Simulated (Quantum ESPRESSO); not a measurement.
# BP/SiC(110) interfaces, stepped through the in-plane cubic lattice constant, part 2 of 9

Aim: how the results for BP/SiC(110) interfaces change with the in-plane cubic lattice constant.

Quantum ESPRESSO 7.5; plane-wave DFT, PBE, GBRV ultrasoft pseudopotentials.

So far. Step 2 (Relaxing cell and ions, 4.34 Å):  The last row is no step: it is a fresh SCF in the final cell with a new plane-wave basis, +0 meV from the row before.

## 3. SCF with pw.x, 4.34 Å

A bulk run at that cell gives the reference energy and levels.

Input file m0.first.bulk.in:

```
&control
  prefix = 'm0.first.bulk'
  outdir = './out'
  pseudo_dir = './pseudo'
  calculation = 'scf'
  tprnfor = .true.
/
&system
  ibrav = 0
  nat = 4
  ntyp = 2
  ecutwfc = 40
  ecutrho = 200
  occupations = 'smearing'
  smearing = 'fd'
  degauss = 0.002
  nbnd = 12
/
&electrons
  conv_thr = 1e-09
  mixing_beta = 0.4
  electron_maxstep = 120
/
ATOMIC_SPECIES
  B   10.8100  b_pbe_v1.4.uspp.F.UPF
  P   30.9738  p_pbe_v1.5.uspp.F.UPF
CELL_PARAMETERS angstrom
  4.34000000000000 0.00000000000000 0.00000000000000
  0.00000000000000 3.06884343000000 0.00000000000000
  0.00000000000000 0.00000000000000 3.26967748600000
ATOMIC_POSITIONS crystal
  B   -0.003507624400 0.000000000000 0.000000000000
  P   0.253502423300 0.500000000000 0.000000000000
  B   0.496502314400 0.500000000000 0.500000000000
  P   0.753502886700 0.000000000000 0.500000000000
K_POINTS automatic
  6 8 8 0 0 0
```

Launch:

```console
$ OMP_NUM_THREADS=1 mpirun -n 4 pw.x -nk 4 -in m0.first.bulk.in > m0.first.bulk.out
```

Log:

```text
[banner, memory and clock lines left out]
Program PWSCF v.7.5 starts
[citation notice left out]

[...]
Message from routine setup:
[...]
bravais-lattice index     =            0
     lattice parameter (alat)  =       8.2014  a.u.
     unit-cell volume          =     293.8773 (a.u.)^3
     number of atoms/cell      =            4
     number of atomic types    =            2
     number of electrons       =        16.00
     number of Kohn-Sham states=           12
     kinetic-energy cutoff     =      40.0000  Ry
     charge density cutoff     =     200.0000  Ry
     scf convergence threshold =      1.0E-09
     mixing beta               =       0.4000
     number of iterations used =            8  plain     mixing
     Exchange-correlation=  SLA  PW   PBX  PBC
                           (   1   4   3   4   0   0   0)

[...]
PseudoPot. # 1 for B  read from file:
     ./pseudo/b_pbe_v1.4.uspp.F.UPF
     Pseudo is Ultrasoft + core correction, Zval =  3.0
     Generated by new atomic code, or converted to UPF format
     Using radial grid of  781 points,  4 beta functions with:
                l(1) =   0
                l(2) =   0
                l(3) =   1
                l(4) =   1
     Q(r) pseudized with  8 coefficients,  rinner =    1.100   1.100   1.100

     PseudoPot. # 2 for P  read from file:
     ./pseudo/p_pbe_v1.5.uspp.F.UPF
     Pseudo is Ultrasoft + core correction, Zval =  5.0
     Generated by new atomic code, or converted to UPF format
     Using radial grid of  903 points,  6 beta functions with:
                l(1) =   0
                l(2) =   0
                l(3) =   1
                l(4) =   1
                l(5) =   2
                l(6) =   2
     Q(r) pseudized with  8 coefficients,  rinner =    1.300   1.300   1.300
                                                       1.300   1.300

     atomic species   valence    mass     pseudopotential
     B                 3.00    10.81000     B ( 1.00)
     P                 5.00    30.97380     P ( 1.00)

      4 Sym. Ops. (no inversion) found

[...]
number of k points=   100  Fermi-Dirac smearing, width (Ry)=  0.0020

     Number of k-points >= 100: set verbosity='high' to print them.

     Dense  grid:    14029 G-vectors     FFT dimensions: (  40,  27,  27)

     Smooth grid:    10051 G-vectors     FFT dimensions: (  36,  24,  25)

     Initial potential from superposition of free atoms

     starting charge      15.9991, renormalised to      16.0000
     Starting wfcs are   16 randomized atomic wfcs

     per-process dynamical memory:    21.0 Mb

     Self-consistent Calculation

     iteration #  1     ecut=    40.00 Ry     beta= 0.40
     Davidson diagonalization with overlap
     ethr =  1.00E-02,  avg # of iterations =  3.5

     total energy              =     -43.90269634 Ry
     estimated scf accuracy    <       0.36227868 Ry

     iteration #  2     ecut=    40.00 Ry     beta= 0.40
[...]
total energy              =     -43.92088194 Ry
     estimated scf accuracy    <       0.04397075 Ry

     iteration #  3     ecut=    40.00 Ry     beta= 0.40
[...]
total energy              =     -43.92542769 Ry
     estimated scf accuracy    <       0.00559625 Ry

     iteration #  4     ecut=    40.00 Ry     beta= 0.40
[...]
total energy              =     -43.92618415 Ry
     estimated scf accuracy    <       0.00011936 Ry

     iteration #  5     ecut=    40.00 Ry     beta= 0.40
[...]
total energy              =     -43.92633454 Ry
     estimated scf accuracy    <       0.00003493 Ry

     iteration #  6     ecut=    40.00 Ry     beta= 0.40
[...]
total energy              =     -43.92633936 Ry
     estimated scf accuracy    <       0.00000441 Ry

     iteration #  7     ecut=    40.00 Ry     beta= 0.40
[...]
total energy              =     -43.92634126 Ry
     estimated scf accuracy    <       0.00000020 Ry

     iteration #  8     ecut=    40.00 Ry     beta= 0.40
[...]
total energy              =     -43.92634137 Ry
     estimated scf accuracy    <       0.00000021 Ry

     iteration #  9     ecut=    40.00 Ry     beta= 0.40
[...]
total energy              =     -43.92634142 Ry
     estimated scf accuracy    <       0.00000001 Ry

     iteration # 10     ecut=    40.00 Ry     beta= 0.40
[...]
End of self-consistent calculation

     Number of k-points >= 100: set verbosity='high' to print the bands.

     the Fermi energy is    10.5228 ev

!    total energy              =     -43.92634142 Ry
     estimated scf accuracy    <          2.4E-10 Ry
     smearing contrib. (-TS)   =      -0.00000312 Ry
     internal energy E=F+TS    =     -43.92633830 Ry

     The total energy is F=E-TS. E is the sum of the following terms:
     one-electron contribution =      14.81155694 Ry
     hartree contribution      =       2.40921142 Ry
     xc contribution           =     -18.17956364 Ry
     ewald contribution        =     -42.96754302 Ry

     convergence has been achieved in  10 iterations

     Forces acting on atoms (cartesian axes, Ry/au):

     atom    1 type  1   force =    -0.00068015    0.00000000    0.00000000
     atom    2 type  2   force =     0.00070478    0.00000000    0.00000000
     atom    3 type  1   force =    -0.00070879    0.00000000    0.00000000
     atom    4 type  2   force =     0.00068416    0.00000000    0.00000000

     Total force =     0.001389     Total SCF correction =     0.000004

[...]
```

Elapsed: 6.1 s, on 4 MPI ranks of Arm Neoverse V2, shared host; peak memory 0.26 GiB; 24 s of CPU time.

This step gave:

```
free energy                          : -597.6483 eV
Fermi energy                         : 10.52 eV
valence top, on the run's zero       : 10.43 eV
conduction bottom, on the run's zero : 10.62 eV
gap by band count                    : 0.1881 eV
```

## 4. Electrostatic potential, 4.34 Å

plot_num = 11 writes the bare and Hartree potential, from which vacuum levels or, in a crystal, the mean potential are read.

Input file m0.first.bulk.pot.in:

```
&inputpp
  prefix = 'm0.first.bulk'
  outdir = './out'
  filplot = 'm0.first.bulk.pot.dat'
  plot_num = 11
/
```

Launch:

```console
$ OMP_NUM_THREADS=1 mpirun -n 4 pp.x -in m0.first.bulk.pot.in > m0.first.bulk.pot.out
```

Log:

```text
[banner, memory and clock lines left out]
Program POST-PROC v.7.5 starts

          URL

     ./out/m0.first.bulk.save/

     IMPORTANT: XC functional enforced from input :
     Exchange-correlation= PBE
                           (   1   4   3   4   0   0   0)
     Any further DFT definition will be discarded
     Please, verify this is what you really want

     Calling punch_plot, plot_num =  11
     Writing data to file  m0.first.bulk.pot.dat
     Message from routine chdens:
     namelist plot not found or invalid, exiting
```

It took 0.7 s on 4 MPI ranks; peak memory 0.09 GiB; 2.5 s of CPU time.

Electrostatic potential energy of an electron; zero at the highest filled level of the SCF mesh. Potential energy, planar mean against z:

z (Å), potential energy, planar mean (eV) and a bar from the least value:
```
     0.00      -14.4 
     0.12      -13.8 ##
     0.24      -12.1 ######
     0.48       -6.9 ####################
     0.61       -4.7 ##########################
     0.73       -3.5 #############################
     0.85       -3.2 ##############################
     1.09       -5.7 #######################
     1.21       -8.2 #################
     1.33      -10.9 #########
     1.45      -13.0 ####
     1.70      -14.2 
     1.82      -13.0 ####
     1.94      -10.9 #########
     2.06       -8.2 #################
     2.30       -3.9 ############################
     2.42       -3.2 ##############################
     2.54       -3.5 #############################
     2.66       -4.7 ##########################
     2.91       -9.6 #############
     3.03      -12.1 ######
     3.15      -13.8 ##
```

(Part 2 of 9 ends here.)

[Logs are printed without paths, hosts, clocks, repeated set-up lines and the standing remarks that a program may print on its own settings, such as how far it seeks lower states.]

[Hosts, paths, dates, database ids (printed as entryN), source tags and the programs' standing remarks are cut or masked in the printed files.]

[Maps of the electrostatic potential energy from the unnamed code leave out the sawtooth potential of an applied field or a dipole correction, so their vacuum need not be flat; planar profiles and work functions include it.]
